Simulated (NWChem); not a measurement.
Molecule: C2H3ClF2Si; SMILES C=C[Si](F)(F)Cl

```xyz
9

C     -0.8510    -2.5142    -0.0130
C     -0.6831    -1.3827     0.7010
Si     0.2905     0.0335     0.0341
F      0.8152    -0.3281    -1.4612
F      1.6080     0.3427     0.9325
Cl    -0.8050     1.7691    -0.0533
H     -0.4117    -2.6340    -1.0175
H     -1.4344    -3.3664     0.3753
H     -1.1413    -1.2929     1.7021
```
Atoms are numbered in this order, from 1.

Computed with NWChem. Medium grid unless said otherwise, to which SCAN and Minnesota functionals are sensitive. Geometry: optimised at PBE-D3(BJ)/def2-SVP. Total energies of different functionals are on different scales.

| level | energy (Ha) | highest occupied level (eV) | orbital gap (eV) | dipole (D) |
|---|---|---|---|---|
| B3LYP/def2-SVP | -1027.1365 | -8.41 | 7.06 | 2.55 |
| PBE/def2-SVP | -1026.4725 | -7.48 | 5.32 | 2.42 |
| PW6B95/def2-SVP | -1028.0280 | -8.80 | 7.68 | 2.62 |
| r2SCAN0/def2-SVP | -1026.8811 | -8.94 | 7.79 | 2.72 |
| LDA (Slater exchange, PW92)/def2-SVP | -1022.4612 | -7.64 | 5.26 | 2.48 |
| B97-2/def2-SVP | -1027.0667 | -8.48 | 7.21 | 2.65 |
| KT2/def2-SVP | -1036.9383 | -7.48 | 5.35 | 2.48 |
| M06-L/def2-SVP | -1027.0707 | -7.79 | 5.74 | 2.61 |
| revPBE/def2-SVP | -1026.8636 | -7.43 | 5.34 | 2.41 |
| M06/def2-SVP | -1026.9548 | -8.75 | 7.55 | 2.68 |
| LDA (Slater exchange, VWN5)/def2-SVP | -1022.4819 | -7.65 | 5.26 | 2.48 |
